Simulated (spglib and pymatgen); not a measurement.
An unreduced description of a crystal follows.

```xyz
7
Lattice="0.0000 17.8263 2.9426 0.0000 0.0000 2.9426 1.5195 8.9132 2.9426" Properties=species:S:1:pos:R:3 pbc="T T T"
Al     1.3809    11.9188     5.5129
Al     1.3809     9.1011     5.5129
B      1.3809    24.3724     5.5129
B      1.3809    14.4738     5.5129
Ru     1.3809    16.3044     4.0415
Ru     1.3809    22.5418     6.9842
Ru     1.3809    19.4231     6.9842
```

### Question
Reduce this cell to its standard setting and name the space group.

### Answer
Orthorhombic, point group mmm, Pearson symbol oS14; the primitive cell holds 7 atoms. Sites, in one of the equivalent choices of origin:

Space group Cmmm (No. 65); a = 3.0389 Å, b = 17.8263 Å, c = 2.9426 Å, α = β = γ = 90.00°

```json
[
 {"atom": "Al", "site": "4j", "symmetry": "m2m", "x": "0.5000", "y": "0.0790", "z": "0.5000"},
 {"atom": "B", "site": "4j", "symmetry": "m2m", "x": "0.5000", "y": "0.2224", "z": "0.5000"},
 {"atom": "Ru", "site": "4i", "symmetry": "m2m", "x": "0.0000", "y": "0.1750", "z": "0.0000"},
 {"atom": "Ru", "site": "2a", "symmetry": "mmm", "x": "0.0000", "y": "0.0000", "z": "0.0000"}
]
```

The structure is the DFT-relaxed one (GGA, GGA+U or r2SCAN) of Materials Project entry mp-29674. By spglib and pymatgen, symprec 0.01 Å.
